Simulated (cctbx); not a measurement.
## Lattice, Laue class and space group of a new crystal

Cell: a = 9.3590 Å, b = 9.3590 Å, c = 5.2980 Å, α = 90.00°, β = 90.00°, γ = 90.00°. Expected content of the cell: Ho2 Cd8 Al16.

Simulated single-crystal data (cctbx): synchrotron X-rays, λ = 0.6889 Å, to d = 0.7 Å, 70 % of the full sphere, strongest reflection 40000 counts, noise from counting, a 4 % proportional error and a noise floor of 2 counts (s.d.); no absorption.

A first pass over the reflections prints:

```text
3980 reflections to d = 0.701 A
centring   violations  <I/sigma> of those
    A        992 of  2007      8.6
    B        965 of  1992      8.4
    C       1007 of  2015      8.7
    I          0 of  2003      0.0
    R       1316 of  2651      9.2
    F       1482 of  3007      8.6
Laue class    unique    Rint  (classes that these axes allow; Friedel mates merged)
I 1 2/m 1         737   0.030
I 1 1 2/m         763   0.030
I 2/m 1 1         736   0.030
I m m m           428   0.032
I 4/m             392   0.033
I 4/m m m         234   0.034
space group    extra absences  I>4sigma  <I/sigma>
I 4 2 2                 0          0         -  acentric
I 4 m m                 0          0         -  acentric
I -4 m 2                0          0         -  acentric
I -4 2 m                0          0         -  acentric
I 4/m m m               0          0         -  centric
Wilson B = 0.39 A^2   <|E^2-1|> = 0.836 (0.968 centric, 0.736 acentric)   E^2>4: 3.4 %
shell (A)         n   <I/sigma>
 6.62 - 1.40     36     49.6
 1.40 - 1.11     33     49.1
 1.11 - 0.97     28     52.8
 0.97 - 0.88     23     42.7
 0.88 - 0.82     35     49.1
 0.82 - 0.77     22     50.6
 0.77 - 0.73     29     49.2
 0.73 - 0.70     28     48.0
```

**Question.** What are the lattice type, the Laue class and the likely space group?

The reflections that I centring forbids are absent (⟨I/σ⟩ near 0), so the lattice is I.

Rint stays low (0.030 to 0.034) up to I 4/m m m, the highest class in these axes.

5 settings pass the absence test. No glide or screw absences show, which leaves I 4 2 2, I 4 m m, I -4 m 2, I -4 2 m and I 4/m m m.

⟨|E²−1|⟩ = 0.836 lies between the two ideal values. The Wilson B of 0.39 Å² means U ≈ 0.0049 Å².

The true group is I4/mmm (no. 139), Laue class 4/mmm, centrosymmetric. The tables only narrow the choice to the tied entries; cell content, site symmetry and trial solutions must settle it.

This is a model crystal, built by substitution and not relaxed, with assumed displacement parameters.

The run (cctbx, space-group search, HoAl8Cd4) took 0.26 s on 1 thread of Arm Neoverse V2, shared host.

[Logs are printed without paths, hosts, clocks, repeated set-up lines and the standing remarks that a program may print on its own settings, such as how far it seeks lower states.]
